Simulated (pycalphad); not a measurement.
Source of the numbers: pycalphad with the COST 507 light-alloy database (1999); pressure 1 atm. The database dates from 1999; later assessments differ in places, in temperatures and in the compounds included.

Molar enthalpy of Al-0.24Sn-0.2Zn (at.%) in equilibrium (SER reference):

```csv
T (°C),H (kJ/mol),phases
827,34.18,LIQUID
787,32.91,LIQUID
747,31.65,LIQUID
707,30.38,LIQUID
687,29.74,LIQUID
667,29.11,LIQUID
627,17.30,FCC_A1 + LIQUID
587,15.85,FCC_A1 + LIQUID
547,14.57,FCC_A1 + LIQUID
507,13.32,FCC_A1 + LIQUID
467,12.10,FCC_A1 + LIQUID
427,10.90,FCC_A1 + LIQUID
387,9.73,FCC_A1 + LIQUID
347,8.58,FCC_A1 + LIQUID
307,7.44,FCC_A1 + LIQUID
267,6.33,FCC_A1 + LIQUID
227,5.23,FCC_A1 + BCT_A5
207,4.69,FCC_A1 + BCT_A5
187,4.15,FCC_A1 + BCT_A5
147,3.10,FCC_A1 + BCT_A5
107,2.07,FCC_A1 + BCT_A5
```

Cooling from 667 °C to 227 °C, across the freezing range, releases 23.9 kJ/mol, or 875 J/g. The slope is 32 J/(mol K) in the liquid and 27 J/(mol K) just below the solidus, where it includes any heat of precipitation. Liquidus 658 °C, solidus 228 °C. Changes were sought between steps of 20 K, so a narrower field can be missed.

FCC_A1 is fcc; BCT_A5 is bct (Sn).
